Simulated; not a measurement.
A thermal frame of InP (zinc blende), cell In32P32, started from the crystal, above the temperature where the real material decomposes or loses its volatile element at ambient pressure [in the run: it stayed crystalline; mean temperature 957 K (target 1000 K); density 4.56 g/cm³, volume +5 % from the start crystal's; mean pressure -0.7 GPa against a target of 0], from MD with r2SCAN at 1000 K. Computed with r2SCAN (plane waves, PAW).

- plane-wave cutoff = 500 eV
- k-points = Γ only
- Fermi-Dirac width = 0.086 eV
- spin = not polarised; no spin-orbit coupling

A check of the k-sampling: on the last frame of the same run a denser mesh moved the r2SCAN forces by 0.026 eV/Å rms, the static pressure by -0.14 GPa and the free energy by -54 meV/atom.

```yaml
crystal:
  lattice:
    - [11.93390, 0.00000, 0.00000]
    - [0.00000, 11.93390, 0.00000]
    - [0.00000, 0.00000, 11.93390]
  atoms:
    - { symbol: P, position: [0.11783, 0.13712, 0.39716] }
    - { symbol: P, position: [0.10410, 0.35547, 0.10202] }
    - { symbol: P, position: [0.38307, 0.14321, 0.12083] }
    - { symbol: P, position: [0.36327, 0.41342, 0.38861] }
    - { symbol: In, position: [0.00428, 0.01280, 0.00145] }
    - { symbol: In, position: [0.98660, 0.24114, 0.26709] }
    - { symbol: In, position: [0.26270, 0.01406, 0.25066] }
    - { symbol: In, position: [0.27075, 0.25898, 0.99798] }
    - { symbol: P, position: [0.15628, 0.14192, 0.88407] }
    - { symbol: P, position: [0.14109, 0.39665, 0.65023] }
    - { symbol: P, position: [0.40689, 0.13072, 0.64715] }
    - { symbol: P, position: [0.38708, 0.38435, 0.85828] }
    - { symbol: In, position: [0.01382, 0.99162, 0.49054] }
    - { symbol: In, position: [0.99534, 0.24072, 0.77977] }
    - { symbol: In, position: [0.26968, 0.01864, 0.77242] }
    - { symbol: In, position: [0.26568, 0.25780, 0.53601] }
    - { symbol: P, position: [0.16658, 0.62908, 0.37899] }
    - { symbol: P, position: [0.13075, 0.89177, 0.11865] }
    - { symbol: P, position: [0.37230, 0.63127, 0.11451] }
    - { symbol: P, position: [0.40714, 0.90650, 0.38205] }
    - { symbol: In, position: [0.03726, 0.52367, 0.00569] }
    - { symbol: In, position: [0.03355, 0.74037, 0.27858] }
    - { symbol: In, position: [0.24180, 0.48191, 0.22669] }
    - { symbol: In, position: [0.26822, 0.79184, 0.01280] }
    - { symbol: P, position: [0.13423, 0.66420, 0.87207] }
    - { symbol: P, position: [0.14560, 0.86326, 0.62112] }
    - { symbol: P, position: [0.39894, 0.64194, 0.64080] }
    - { symbol: P, position: [0.40119, 0.91017, 0.88219] }
    - { symbol: In, position: [0.04052, 0.52661, 0.51012] }
    - { symbol: In, position: [0.00679, 0.75431, 0.74521] }
    - { symbol: In, position: [0.25907, 0.52167, 0.76468] }
    - { symbol: In, position: [0.29586, 0.76279, 0.49471] }
    - { symbol: P, position: [0.62187, 0.14607, 0.37522] }
    - { symbol: P, position: [0.64183, 0.40441, 0.14040] }
    - { symbol: P, position: [0.87130, 0.13225, 0.12760] }
    - { symbol: P, position: [0.90639, 0.41714, 0.39050] }
    - { symbol: In, position: [0.53436, 0.04299, 0.99355] }
    - { symbol: In, position: [0.49422, 0.28565, 0.25932] }
    - { symbol: In, position: [0.72849, 0.02180, 0.25205] }
    - { symbol: In, position: [0.78808, 0.28581, 0.01123] }
    - { symbol: P, position: [0.66978, 0.17533, 0.88180] }
    - { symbol: P, position: [0.65546, 0.40335, 0.60911] }
    - { symbol: P, position: [0.88136, 0.12599, 0.61317] }
    - { symbol: P, position: [0.90553, 0.40639, 0.88051] }
    - { symbol: In, position: [0.51427, 0.01692, 0.50871] }
    - { symbol: In, position: [0.52845, 0.27505, 0.73152] }
    - { symbol: In, position: [0.75431, 0.01709, 0.75045] }
    - { symbol: In, position: [0.78813, 0.27335, 0.49427] }
    - { symbol: P, position: [0.61179, 0.63995, 0.35416] }
    - { symbol: P, position: [0.63463, 0.89134, 0.10549] }
    - { symbol: P, position: [0.88978, 0.63428, 0.13471] }
    - { symbol: P, position: [0.88713, 0.88253, 0.36889] }
    - { symbol: In, position: [0.52081, 0.50303, 0.00470] }
    - { symbol: In, position: [0.49891, 0.77612, 0.23845] }
    - { symbol: In, position: [0.77833, 0.51637, 0.26771] }
    - { symbol: In, position: [0.76711, 0.76598, 0.99743] }
    - { symbol: P, position: [0.64653, 0.63419, 0.87988] }
    - { symbol: P, position: [0.62898, 0.88640, 0.65034] }
    - { symbol: P, position: [0.88481, 0.63356, 0.62650] }
    - { symbol: P, position: [0.89450, 0.89377, 0.86487] }
    - { symbol: In, position: [0.51120, 0.51587, 0.50522] }
    - { symbol: In, position: [0.51338, 0.75035, 0.75834] }
    - { symbol: In, position: [0.78039, 0.50217, 0.75311] }
    - { symbol: In, position: [0.74432, 0.77597, 0.49239] }
```

Give the forces on atoms 6, 7, 11, 21, 22, 25, 37, 42, 58, 62 (eV/Å), the static pressure (no kinetic part), the Kohn-Sham gap at the supercell's Γ point.


```csv
atom,Fx Fy Fz
In6,0.498 0.972 -0.021
In7,-0.667 0.400 0.249
P11,-1.103 0.249 -0.748
In21,-0.833 1.206 -0.296
In22,-1.672 1.304 -1.751
P25,1.499 -0.964 1.558
In37,-0.290 0.114 -0.159
P42,-0.287 -0.933 0.377
P58,0.141 0.185 -1.758
In62,0.648 1.203 1.623
```
static pressure (no kinetic part): -1.18 GPa
Kohn-Sham gap at the supercell's Γ point: 0.56 eV
